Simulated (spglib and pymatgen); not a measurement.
Consider the following.

```xyz
31
Lattice="0.0000 6.3020 6.3020 6.3020 0.0000 6.3020 6.3020 6.3020 0.0000" Properties=species:S:1:pos:R:3 pbc="T T T"
Mg     7.4898     5.1142     7.4898
Mg     7.4898     7.4898     5.1142
Mg     5.1142     5.1142     5.1142
Mg     5.1142     7.4898     7.4898
Mg     9.4530     9.4530     9.4530
Si     2.5931     5.4636     7.1404
Si     7.1404     7.1404    10.0109
Si    10.0109     5.4636     5.4636
Si     5.4636     7.1404     2.5931
Si     2.5931     7.1404     5.4636
Si     7.1404     5.4636     2.5931
Si    10.0109     7.1404     7.1404
Si     5.4636     5.4636    10.0109
Si     5.4636     2.5931     7.1404
Si     5.4636    10.0109     5.4636
Si     7.1404    10.0109     7.1404
Si     7.1404     2.5931     5.4636
Si     2.2416     2.2416     2.2416
Si     2.2416     4.0604     4.0604
Si     4.0604     2.2416     4.0604
Si     4.0604     4.0604     2.2416
Pt     4.7470     7.8570     4.7470
Pt     4.7470     4.7470     7.8570
Pt     7.8570     7.8570     7.8570
Pt     7.8570     4.7470     4.7470
Pt     3.1510     0.2266     3.1510
Pt     3.1510     6.0754     3.1510
Pt     6.0754     3.1510     3.1510
Pt     0.2266     3.1510     3.1510
Pt     3.1510     3.1510     6.0754
Pt     3.1510     3.1510     0.2266
```

Question: Determine the space group and list the independent atoms.

Answer: Cubic, point group -43m, Pearson symbol cF124; the primitive cell holds 31 atoms. Sites, in one of the equivalent choices of origin:

Space group F-43m (No. 216); a = b = c = 12.6040 Å, α = β = γ = 90.00°

```json
[
 {"atom": "Mg", "site": "16e", "symmetry": ".3m", "x": "0.5942", "y": "0.5942", "z": "0.5942"},
 {"atom": "Mg", "site": "4c", "symmetry": "-43m", "x": "0.2500", "y": "0.2500", "z": "0.2500"},
 {"atom": "Si", "site": "48h", "symmetry": "..m", "x": "0.0665", "y": "0.0665", "z": "0.2057"},
 {"atom": "Si", "site": "16e", "symmetry": ".3m", "x": "0.8222", "y": "0.8222", "z": "0.8222"},
 {"atom": "Pt", "site": "16e", "symmetry": ".3m", "x": "0.3766", "y": "0.3766", "z": "0.3766"},
 {"atom": "Pt", "site": "24g", "symmetry": "2.mm", "x": "0.2500", "y": "0.2500", "z": "0.5180"}
]
```

Coordinates from mp-30324 of the Materials Project (computed, not measured). (spglib and pymatgen; tolerance 0.01 Å.)
